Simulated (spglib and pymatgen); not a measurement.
An unreduced description of a crystal follows.

```xyz
27
Lattice="2.1463 -7.4797 -1.0890 8.7456 9.9897 5.3157 -4.4872 -11.0092 1.2085" Properties=species:S:1:pos:R:3 pbc="T T T"
Pd     6.5952     2.7324     5.1902
Pd     1.5273    -4.1066     1.8970
Pd     3.9618    -1.6389     5.4707
Pd     3.0530    -4.3897     4.2859
Pd     2.4554    -6.9132     2.0631
Pd     5.8963    -5.0812     3.8571
Pd     1.7659    -0.8867     1.0537
Pd    -0.3880    -6.2216     2.4919
Pd    -1.8058   -16.7786     0.6870
Pd    -1.0868   -14.0352     1.1588
Pd     1.5465    -9.6639     0.8783
Pd    -1.0332    -9.0128     1.8584
Pd     8.2296     0.5931     4.0868
Pd     3.4263     0.2970     3.0703
Pd     4.2862    -2.3854     2.6467
Pd     3.9810    -7.1962     4.4520
Pd    -1.4314    -4.5139     0.3463
Pd     6.5692    -0.5906     2.0702
Pd     5.7093     2.0918     2.4938
Pd     6.5415    -2.2900     4.4906
Te     3.8273    -9.3913     2.6300
Te     5.6190     0.2988     4.6134
Te     5.8110     4.6007     3.4289
Te    -0.1107   -11.6017     1.7356
Te     9.4865     6.9812     4.8986
Te     4.1845    -4.8943     1.7116
Te     0.5090    -7.2749     0.2418
```

Question: Reduce this cell to its standard setting and name the space group.

Answer: Trigonal, point group -3, Pearson symbol hR27; the primitive cell holds 27 atoms. Sites, in one of the equivalent choices of origin:

Space group R-3, hexagonal axes (No. 148); a = b = 11.9498 Å, c = 11.2807 Å, α = β = 90.00°, γ = 120.00°

```json
[
 {"atom": "Te", "site": "3a", "symmetry": "-3.", "x": "0.0000", "y": "0.0000", "z": "0.0000"},
 {"atom": "Te", "site": "18f", "symmetry": "1", "x": "0.4349", "y": "0.1383", "z": "0.0194"},
 {"atom": "Pd", "site": "6c", "symmetry": "3.", "x": "0.0000", "y": "0.0000", "z": "0.3803"},
 {"atom": "Pd", "site": "18f", "symmetry": "1", "x": "0.0332", "y": "0.1753", "z": "0.1870"},
 {"atom": "Pd", "site": "18f", "symmetry": "1", "x": "0.2556", "y": "0.2056", "z": "0.0617"},
 {"atom": "Pd", "site": "18f", "symmetry": "1", "x": "0.1019", "y": "0.4379", "z": "0.1213"}
]
```

Structure: Materials Project mp-29639, relaxed with DFT. (spglib and pymatgen; tolerance 0.01 Å.)
